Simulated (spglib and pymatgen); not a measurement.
Space group Pnma (No. 62); a = 12.1548 Å, b = 6.9589 Å, c = 10.1561 Å, α = β = γ = 90.00°

```json
[
 {"atom": "Cs", "site": "4c", "symmetry": ".m.", "x": "0.0664", "y": "0.7500", "z": "0.1331"},
 {"atom": "Ba", "site": "4c", "symmetry": ".m.", "x": "0.3505", "y": "0.2500", "z": "0.0948"},
 {"atom": "V", "site": "4c", "symmetry": ".m.", "x": "0.1694", "y": "0.2500", "z": "0.3809"},
 {"atom": "S", "site": "8d", "symmetry": "1", "x": "0.2743", "y": "0.0012", "z": "0.3681"},
 {"atom": "S", "site": "4c", "symmetry": ".m.", "x": "0.0608", "y": "0.2500", "z": "0.2124"},
 {"atom": "S", "site": "4c", "symmetry": ".m.", "x": "0.0776", "y": "0.2500", "z": "0.5627"}
]
```

Problem. How many optical modes are there at Γ, of which symmetry, and which show in IR and Raman spectra?

Solution. Point group mmm, 28 atoms in the primitive cell, 84 modes. Γ = 13Ag + 8B1g + 13B2g + 8B3g + 8Au + 13B1u + 8B2u + 13B3u. Acoustic: B1u + B2u + B3u. IR active: 12B1u + 7B2u + 12B3u. Raman active: 13Ag + 8B1g + 13B2g + 8B3g. Silent: 8Au. (Labels as in phonopy's character tables, standard setting.)

Coordinates from mp-1192754 of the Materials Project (computed, not measured). By spglib and pymatgen, symprec 0.01 Å.
